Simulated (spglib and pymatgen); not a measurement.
TmGePt structure problem

```cif
data_Ge4Pt4Tm4
_chemical_formula_sum 'Tm4 Ge4 Pt4'
_space_group_name_H-M_alt 'Pnma'
_space_group_IT_number 62
_space_group_name_Hall '-P 2ac 2n'
_cell_length_a 6.90626
_cell_length_b 4.32317
_cell_length_c 7.52401
_cell_angle_alpha 90.000
_cell_angle_beta 90.000
_cell_angle_gamma 90.000
loop_
_atom_site_label
_atom_site_type_symbol
_atom_site_symmetry_multiplicity
_atom_site_Wyckoff_symbol
_atom_site_fract_x
_atom_site_fract_y
_atom_site_fract_z
_atom_site_occupancy
Tm1 Tm 4 c 0.00288 0.75000 0.29532 1
Ge1 Ge 4 c 0.30933 0.25000 0.41126 1
Pt1 Pt 4 c 0.20628 0.25000 0.08380 1
```

**Question.** Compute the powder pattern for Cu Kα radiation (λ = 1.54184 Å).

**Answer.** Simulated powder pattern, Cu Kα, λ = 1.54184 Å (kinematic, ideal powder, no thermal factors, no anomalous dispersion; the 30 strongest lines at most, above 1 %, up to 2θ = 90°):

```csv
2θ (°),d (Å),I/Imax (%),hkl
26.99,3.304,12,(102)
27.07,3.294,27,(111)
34.16,2.625,38,(112)
35.28,2.544,41,(202)
35.34,2.540,100,(211)
38.18,2.357,8.4,(103)
41.00,2.201,23,(301)
41.63,2.169,61,(013)
41.79,2.162,40,(020)
46.28,1.962,4.4,(311)
49.63,1.837,5.9,(213)
50.45,1.809,4.8,(122)
51.09,1.788,3.9,(312)
53.04,1.727,7.3,(400)
54.07,1.696,3.7,(303)
55.64,1.652,6.5,(204)
55.81,1.647,22,(222)
57.88,1.593,5.1,(123)
58.89,1.568,4.1,(411)
59.98,1.542,15,(321)
63.25,1.470,7.1,(105)
67.90,1.380,22,(314)
69.59,1.351,7.9,(413)
69.70,1.349,6.5,(420)
71.42,1.321,4.5,(132)
71.94,1.312,6.1,(224)
72.13,1.310,13,(231)
76.19,1.249,10,(033)
76.74,1.242,15,(512)
78.71,1.216,7.7,(125)
```

Structure: Materials Project mp-1102110, relaxed with DFT. (spglib and pymatgen; tolerance 0.01 Å.)
